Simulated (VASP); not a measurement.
# SiHg2 (Fm-3m): band edges, masses and strain, part 2 of 3

The runs below take SiHg2 at its given cell and follow the band edges through several levels. The cell is generated by rule, not measured, and may not be a known phase.

VASP 6.6.1, plane waves and PAW; the level of theory is named at each step.

So far. Step 3 (Bands on a dense mesh): At 39.1 GPa the cell is away from the equilibrium volume of this level: left free, it would expand.

The structure was built from a prototype and need not be the compound's stable phase.

### 4. Bands with spin-orbit coupling

This step: PBEsol, spin-orbit coupling; plane waves and PAW (Si, Hg); invented cell (VASP 6.6.1).

Spin-orbit coupling can split and shift the band edges, more so for heavy elements, so the bands are solved again with spinors.

INCAR

```
SYSTEM = SiHg2
PREC = Accurate
ENCUT = 400
EDIFF = 1E-06
NELM = 100
ISMEAR = 0
SIGMA = 0.02
LREAL = .FALSE.
ALGO = Normal
GGA = PS
LNONCOLLINEAR = .TRUE.
MAGMOM = 0 0 0 0 0 0 0 0 0
NBANDS = 40
GGA_COMPAT = .FALSE.
LASPH = .TRUE.
LSORBIT = .TRUE.
LORBIT = 11
LWAVE = .FALSE.
LCHARG = .FALSE.
KPAR = 4
ISIF = 2
```

POSCAR

```
SiHg2
1.0
    0.0000000000      2.9257800000      2.9257800000
    2.9257800000      0.0000000000      2.9257800000
    2.9257800000      2.9257800000      0.0000000000
Si Hg
1 2
Direct
    0.0000000000      0.0000000000      0.0000000000
    0.2500000000      0.2500000000      0.2500000000
    0.7500000000      0.7500000000      0.7500000000
```

KPOINTS

```
Automatic mesh
0
Gamma
8 8 8
0 0 0
```

KPOINTS_OPT

```
Line mode
16
Line-mode
Reciprocal
  0.00000000   0.00000000   0.00000000 GAMMA
  0.50000000   0.00000000   0.50000000 X

  0.50000000   0.00000000   0.50000000 X
  0.50000000   0.25000000   0.75000000 W

  0.50000000   0.25000000   0.75000000 W
  0.37500000   0.37500000   0.75000000 K

  0.37500000   0.37500000   0.75000000 K
  0.00000000   0.00000000   0.00000000 GAMMA

  0.00000000   0.00000000   0.00000000 GAMMA
  0.50000000   0.50000000   0.50000000 L

  0.50000000   0.50000000   0.50000000 L
  0.62500000   0.25000000   0.62500000 U

  0.62500000   0.25000000   0.62500000 U
  0.50000000   0.25000000   0.75000000 W

  0.50000000   0.25000000   0.75000000 W
  0.50000000   0.50000000   0.50000000 L

  0.50000000   0.50000000   0.50000000 L
  0.37500000   0.37500000   0.75000000 K

  0.62500000   0.25000000   0.62500000 U
  0.50000000   0.00000000   0.50000000 X
```

PAW data sets: Si and Hg (PBE family, release 64).

Run with:

```console
mpirun -np 4 vasp_ncl
```

What it wrote:

```text
[... set-up lines as in an earlier step ...]
 entering main loop
       N       E                     dE             d eps       ncg     rms          rms(c)
DAV:   1     0.200039653524E+03    0.20004E+03   -0.11898E+04  2320   0.111E+03
DAV:   2     0.856041791422E+00   -0.19918E+03   -0.19099E+03  2504   0.333E+02
DAV:   3    -0.604167695216E+01   -0.68977E+01   -0.68377E+01  2792   0.661E+01
DAV:   4    -0.608051010336E+01   -0.38833E-01   -0.38790E-01  2496   0.468E+00
DAV:   5    -0.608080118982E+01   -0.29109E-03   -0.29107E-03  2744   0.403E-01    0.214E+01
DAV:   6    -0.529482746183E+01    0.78597E+00   -0.16211E+00  2728   0.161E+01    0.140E+01
DAV:   7    -0.524098959229E+01    0.53838E-01   -0.29454E-01  2640   0.385E+00    0.486E+00
DAV:   8    -0.523092119102E+01    0.10068E-01   -0.34177E-02  2584   0.210E+00    0.980E-01
DAV:   9    -0.523071067253E+01    0.21052E-03   -0.78061E-04  2640   0.270E-01    0.231E-01
DAV:  10    -0.523062639792E+01    0.84275E-04   -0.41157E-04  2600   0.244E-01    0.101E-01
DAV:  11    -0.523061585439E+01    0.10544E-04   -0.55499E-05  2672   0.734E-02    0.248E-02
DAV:  12    -0.523061757302E+01   -0.17186E-05   -0.97767E-06  2576   0.284E-02    0.888E-03
DAV:  13    -0.523061720541E+01    0.36762E-06   -0.68582E-07  1472   0.102E-02
   1 F= -.52306172E+01 E0= -.52305694E+01  d E =-.957006E-04  mag=    -0.0000     0.0000     0.0000
 Start KPOINTS_OPT (optional k-point list driver)
k-point batch [1-29\160]
       N       E                     dE             ncg
DAV:   1     0.541928906505E+04   -0.11435E+05     2320
DAV:   2    -0.311250460098E+03   -0.57305E+04     2520
DAV:   3    -0.499185737541E+03   -0.18794E+03     2696
DAV:   4    -0.500248760950E+03   -0.10630E+01     2648
DAV:   5    -0.500256475865E+03   -0.77149E-02     2592
DAV:   6    -0.500256573853E+03   -0.97988E-04     2656
DAV:   7    -0.500256575470E+03   -0.16168E-05     1984
DAV:   8    -0.500256575545E+03   -0.74691E-07     1752
[...]
k-point batch [146-160\160]
       N       E                     dE             ncg
DAV:   1     0.134893709960E+05   -0.10021E+05     1200
DAV:   2     0.105370631709E+05   -0.29523E+04     1312
DAV:   3     0.104462637956E+05   -0.90799E+02     1424
DAV:   4     0.104458980028E+05   -0.36579E+00     1360
DAV:   5     0.104458954502E+05   -0.25525E-02     1376
DAV:   6     0.104458954227E+05   -0.27507E-04     1328
DAV:   7     0.104458954224E+05   -0.32197E-06     1040
```

Elapsed: 2.8 min, on 4 MPI ranks of Intel Xeon Platinum 8259CL at 2.50GHz (Skylake/Cascade Lake), shared host; peak memory 1.2 GiB.

OUTCAR, selected parts (step 4):

```text
The static configuration has the point symmetry O_h .

 Found     29 irreducible k-points:

   k-points           NKPTS =     29   k-points in BZ     NKDIM =     29   number of bands    NBANDS=     40

   NELECT =      28.0000    total number of electrons

 E-fermi :   7.3426

 k-point     1 :       0.0000    0.0000    0.0000
  band No.  band energies     occupation
    ...
     20       0.5846      1.00000
     21       0.5846      1.00000
     22       0.5846      1.00000
     23       7.1289      1.00000
     24       7.1289      1.00000
     25       7.8957      0.00000
     26       7.8957      0.00000
     27       8.9251      0.00000
     28       8.9251      0.00000
     29       9.0728      0.00000
    ...

 k-point     2 :       0.1250    0.0000    0.0000
  band No.  band energies     occupation
    ...
     20       0.3910      1.00000
     21       0.4231      1.00000
     22       0.4231      1.00000
     23       5.7795      1.00000
     24       5.7795      1.00000
     25       7.5156      0.00000
     26       7.5156      0.00000
     27       7.9823      0.00000
     28       7.9823      0.00000
     29       8.3072      0.00000
    ...

  Total       11.8943447     11.8943447     11.8943447      0.0000000      0.0000000      0.0000000
  in kB      380.4487017    380.4487017    380.4487017      0.0000000      0.0000000      0.0000000
  external PRESSURE =     380.4487017 kB  Pullay stress =       0.0000000 kB

 POSITION                                       TOTAL-FORCE (eV/Angst)
 -----------------------------------------------------------------------------------
      0.00000      0.00000      0.00000        -0.000000      0.000000      0.000000
      1.46289      1.46289      1.46289        -0.000000     -0.000000     -0.000000
      4.38867      4.38867      4.38867         0.000000      0.000000      0.000000
 -----------------------------------------------------------------------------------
    total drift:                                0.000000      0.000000      0.000000

  FREE ENERGIE OF THE ION-ELECTRON SYSTEM (eV)
  ---------------------------------------------------
  free  energy   TOTEN  =        -5.2306172054 eV

  energy  without entropy=       -5.2305215048  energy(sigma->0) =       -5.23056936

 Spin-Orbit-Coupling matrix elements
 Ion:    1  E_soc:     -0.0002216
 Ion:    2  E_soc:     -0.6960016
 Ion:    3  E_soc:     -0.6960016

 total charge
# of ion       s       p       d       tot
------------------------------------------
    1        0.787   0.889   0.000   1.676
    2        0.880   0.671   9.314  10.865
    3        0.880   0.671   9.314  10.865
--------------------------------------------------
tot          2.548   2.231  18.627  23.406

 magnetization (x)
# of ion       s       p       d       tot
------------------------------------------
    1        0.000  -0.000   0.000   0.000
    2       -0.000   0.000   0.000   0.000
    3       -0.000   0.000   0.000   0.000
--------------------------------------------------
tot         -0.000   0.000   0.000   0.000

 magnetization (y)
# of ion       s       p       d       tot
------------------------------------------
    1       -0.000   0.000   0.000  -0.000
    2        0.000   0.000   0.000   0.000
    3        0.000   0.000   0.000   0.000
--------------------------------------------------
tot         -0.000   0.000   0.000  -0.000

 magnetization (z)
# of ion       s       p       d       tot
------------------------------------------
    1       -0.000  -0.000   0.000  -0.000
    2        0.000   0.000   0.000   0.000
    3        0.000   0.000   0.000   0.000
--------------------------------------------------
tot         -0.000   0.000   0.000   0.000

[... 7 parts as in an earlier step ...]

[... 5 further parts left out ...]
```

LASPH is on here and off in the session's scalar semilocal runs, so a comparison with those holds both changes.

This step gave:

* bands: 40
* irreducible k-points: 29
* free energy (TOTEN): -5.231 eV
* Fermi energy: 7.343 eV
* pressure: 38.04 GPa

The spin moment in the PAW sphere vanishes on all atoms.

On-site spin-orbit energy by atom:

| atom | on-site spin-orbit energy (eV) |
| --- | --- |
| Si1 | 0.000 |
| Hg2 | -0.696 |
| Hg3 | -0.696 |

Electronic bands along the path, in eV, zero at the Fermi level; # counts the bands kept:

| point | #13 | #14 | #15 | #16 | #17 | #18 | #19 | #20 |
| --- | --- | --- | --- | --- | --- | --- | --- | --- |
| Γ | -0.21 | -0.21 | 0.55 | 0.55 | 1.58 | 1.58 | 1.73 | 1.73 |
| 0.47 of the way | -2.23 | -2.23 | -1.83 | -1.83 | -1.35 | -1.35 | -1.11 | -1.11 |
| X | -5.37 | -5.37 | -4.31 | -4.31 | -3.60 | -3.60 | -1.76 | -1.76 |
| 0.47 of the way | -5.34 | -5.34 | -4.76 | -4.76 | -4.33 | -4.33 | -0.10 | -0.10 |
| W | -5.29 | -5.29 | -5.22 | -5.22 | -5.03 | -5.03 | 2.99 | 2.99 |
| 0.53 of the way | -6.03 | -6.03 | -5.22 | -5.22 | -3.68 | -3.68 | 1.05 | 1.05 |
| K | -6.36 | -6.36 | -5.23 | -5.23 | -2.72 | -2.72 | -0.07 | -0.07 |
| 0.47 of the way | -4.02 | -4.02 | -3.29 | -3.29 | 0.14 | 0.14 | 0.98 | 0.98 |
| Γ | -0.21 | -0.21 | 0.55 | 0.55 | 1.58 | 1.58 | 1.73 | 1.73 |
| 0.47 of the way | -3.81 | -3.81 | 0.01 | 0.01 | 0.31 | 0.31 | 0.49 | 0.49 |
| L | -7.50 | -7.50 | -0.24 | -0.24 | 0.04 | 0.04 | 0.05 | 0.05 |
| 0.53 of the way | -7.01 | -7.01 | -3.15 | -3.15 | -1.39 | -1.39 | 0.60 | 0.60 |
| U | -6.36 | -6.36 | -5.23 | -5.23 | -2.72 | -2.72 | -0.07 | -0.07 |
| 0.53 of the way | -5.94 | -5.94 | -5.22 | -5.22 | -3.88 | -3.88 | 1.30 | 1.30 |
| W | -5.29 | -5.29 | -5.22 | -5.22 | -5.03 | -5.03 | 2.99 | 2.99 |
| 0.47 of the way | -6.93 | -6.93 | -3.38 | -3.38 | -2.37 | -2.37 | 1.76 | 1.76 |
| L | -7.50 | -7.50 | -0.24 | -0.24 | 0.04 | 0.04 | 0.05 | 0.05 |
| 0.53 of the way | -7.01 | -7.01 | -3.15 | -3.15 | -1.39 | -1.39 | 0.60 | 0.60 |
| K | -6.36 | -6.36 | -5.23 | -5.23 | -2.72 | -2.72 | -0.07 | -0.07 |
| jump to U | -6.36 | -6.36 | -5.23 | -5.23 | -2.72 | -2.72 | -0.07 | -0.07 |
| 0.53 of the way | -5.37 | -5.37 | -4.95 | -4.95 | -3.58 | -3.58 | -0.96 | -0.96 |
| X | -5.37 | -5.37 | -4.31 | -4.31 | -3.60 | -3.60 | -1.76 | -1.76 |

Of the projections kept (Si, Hg), the largest for each band there; the rest of the weight can lie on other orbitals:

| point | #13 | #14 | #15 | #16 | #17 | #18 | #19 | #20 |
| --- | --- | --- | --- | --- | --- | --- | --- | --- |
| Γ | Hg 1.00 | Hg 1.00 | Si 0.73 | Si 0.73 | Hg 0.51 | Hg 0.51 | Hg 1.00 | Hg 1.00 |
| X | Hg 0.94 | Hg 0.94 | Hg 0.72 | Hg 0.72 | Hg 0.66 | Hg 0.66 | Hg 1.00 | Hg 1.00 |
| W | Hg 0.74 | Hg 0.74 | Hg 0.93 | Hg 0.93 | Hg 0.93 | Hg 0.93 | Hg 0.79 | Hg 0.79 |
| K | Hg 0.78 | Hg 0.78 | Hg 0.94 | Hg 0.94 | Hg 0.72 | Hg 0.72 | Hg 0.88 | Hg 0.88 |
| Γ | Hg 1.00 | Hg 1.00 | Si 0.73 | Si 0.73 | Hg 0.51 | Hg 0.51 | Hg 1.00 | Hg 1.00 |
| L | Hg 0.99 | Hg 0.99 | Hg 0.65 | Hg 0.65 | Hg 0.57 | Hg 0.57 | Hg 0.65 | Hg 0.65 |

### 5. Orbitals for bands with HSE06

This step: PBE; plane waves and PAW (Si, Hg); invented cell (VASP 6.6.1).

The hybrid starts from PBE orbitals, which saves many expensive cycles.

INCAR

```
SYSTEM = SiHg2
PREC = Accurate
ENCUT = 400
EDIFF = 1E-05
NELM = 100
ISMEAR = 0
SIGMA = 0.02
LREAL = .FALSE.
ALGO = Normal
GGA = PE
NBANDS = 20
LORBIT = 11
LWAVE = .TRUE.
LCHARG = .FALSE.
KPAR = 4
```

POSCAR is that of step 4.

KPOINTS

```
Automatic mesh
0
Gamma
4 4 4
0 0 0
```

Run with:

```console
mpirun -np 4 vasp_std
```

What it wrote:

```text
[banner, memory and clock lines left out]
running    4 mpi-ranks, on    1 nodes
 distrk:  each k-point on    1 cores,    4 groups
 distr:  one band on    1 cores,    1 groups

 POSCAR found type information on POSCAR SiHg
 POSCAR found :  2 types and       3 ions
 LDA part: xc-table for (Slater+PW92), standard interpolation
 POSCAR, INCAR and KPOINTS ok, starting setup
 FFT: planning ... GRIDC
 FFT: planning ... GRID_SOFT
 FFT: planning ... GRID
 WAVECAR not read
 entering main loop
       N       E                     dE             d eps       ncg     rms          rms(c)
DAV:   1     0.183714370409E+03    0.18371E+03   -0.12362E+04   320   0.109E+03
DAV:   2     0.153193911111E+01   -0.18218E+03   -0.17749E+03   340   0.318E+02
DAV:   3    -0.311475778917E+01   -0.46467E+01   -0.46132E+01   384   0.542E+01
DAV:   4    -0.313483148051E+01   -0.20074E-01   -0.20011E-01   344   0.331E+00
DAV:   5    -0.313495576243E+01   -0.12428E-03   -0.12428E-03   364   0.270E-01    0.185E+01
DAV:   6    -0.234380177596E+01    0.79115E+00   -0.16727E+00   388   0.151E+01    0.127E+01
DAV:   7    -0.228353666969E+01    0.60265E-01   -0.31145E-01   344   0.377E+00    0.478E+00
DAV:   8    -0.227620122069E+01    0.73354E-02   -0.33766E-02   348   0.208E+00    0.365E-01
DAV:   9    -0.227576247810E+01    0.43874E-03   -0.21525E-03   344   0.518E-01    0.172E-01
DAV:  10    -0.227576415558E+01   -0.16775E-05   -0.19666E-04   380   0.933E-02    0.334E-02
DAV:  11    -0.227577394276E+01   -0.97872E-05   -0.24438E-05   300   0.392E-02
   1 F= -.22757739E+01 E0= -.22751805E+01  d E =-.118686E-02
 writing wavefunctions
```

It took 6 s on 4 MPI ranks; peak memory 0.57 GiB.

OUTCAR, selected parts (step 5):

```text
   k-points           NKPTS =      8   k-points in BZ     NKDIM =      8   number of bands    NBANDS=     20

   NELECT =      28.0000    total number of electrons

 E-fermi :   7.6243

 k-point     1 :       0.0000    0.0000    0.0000
  band No.  band energies     occupation
    ...
      7      -0.3982      2.00000
      8      -0.3982      2.00000
      9      -0.3982      2.00000
     10       0.5640      2.00000
     11       0.5640      2.00000
     12       8.1520      0.00000
     13       8.6741      0.00000
     14       8.6741      0.00000
     15       8.6741      0.00000
     16       9.2875      0.00000
    ...

  Total       14.7571051     14.7571051     14.7571051     -0.0000000     -0.0000000      0.0000000
  in kB      472.0160407    472.0160407    472.0160407     -0.0000000     -0.0000000      0.0000000
  external PRESSURE =     472.0160407 kB  Pullay stress =       0.0000000 kB

 POSITION                                       TOTAL-FORCE (eV/Angst)
 -----------------------------------------------------------------------------------
      0.00000      0.00000      0.00000        -0.000000      0.000000      0.000000
      1.46289      1.46289      1.46289         0.000000      0.000000     -0.000000
      4.38867      4.38867      4.38867        -0.000000     -0.000000      0.000000
 -----------------------------------------------------------------------------------
    total drift:                                0.000000      0.000000      0.000000

  FREE ENERGIE OF THE ION-ELECTRON SYSTEM (eV)
  ---------------------------------------------------
  free  energy   TOTEN  =        -2.2757739428 eV

  energy  without entropy=       -2.2745870792  energy(sigma->0) =       -2.27518051

[... 6 parts as in an earlier step ...]

[... 10 further parts left out ...]
```

The k-mesh is coarse for a metal.

Numbers from this step:

```
SCF cycles              : 11
bands                   : 20
irreducible k-points    : 8
free energy (TOTEN)     : -2.276 eV
energy at zero smearing : -2.275 eV
Fermi energy            : 7.624 eV
pressure                : 47.20 GPa
```

The run ends at a pressure of 47.20 GPa.

[end of part 2 of 3]

[Lines on the potential files, build, host, timing and source positions are cut from VASP's logs without a mark.]

[Logs are printed without paths, hosts, clocks, repeated set-up lines and the standing remarks that a program may print on its own settings, such as how far it seeks lower states.]

[Hosts, paths, dates, database ids (printed as entryN), source tags and the programs' standing remarks are cut or masked in the printed files.]

[In band tables of VASP the shares of atoms and orbitals are scaled to a sum of 1 inside the atoms' spheres.]

[Gaps and slopes under strain along one axis are those of the sampled path and mesh points; where strain splits equal valleys, another of them can be the edge.]
